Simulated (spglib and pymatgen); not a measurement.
## Ba$_{3}$LiIr$_{2}$O$_{9}$: one structure

Space group P6₃/mmc (No. 194); a = b = 5.812 Å, c = 14.376 Å, α = β = 90.00°, γ = 120.00°

```
atom  site  symmetry       x       y       z
----  ----  --------  ------  ------  ------
Ba      4f       3m.  0.6667  0.3333  0.0854
Ba      2b      -6m2  0.0000  0.0000  0.2500
Li      2a      -3m.  0.0000  0.0000  0.0000
Ir      4f       3m.  0.3333  0.6667  0.1542
O      12k       .m.  0.1730  0.3461  0.0842
O       6h       mm2  0.0309  0.5154  0.2500
```

Primitive lattice vectors (Å):
```
 5.8124   0.0000   0.0000
-2.9062   5.0337   0.0000
 0.0000   0.0000  14.3764
```

Q: Give the reciprocal lattice vectors (with 2π) and the volume of the Brillouin zone.

A: rows in 1/Å:
```
1.0810  0.6241  0.0000
0.0000  1.2482  0.0000
0.0000  0.0000  0.4370
```

Zone volume 0.5897 Å⁻³.

Q: Reduce the Γ-centred 5×5×2 Monkhorst–Pack mesh by symmetry and time reversal: how many points are left?

A: 10 of 50.

Structure: Materials Project mp-554837, relaxed with DFT. (spglib and pymatgen; tolerance 0.01 Å.)
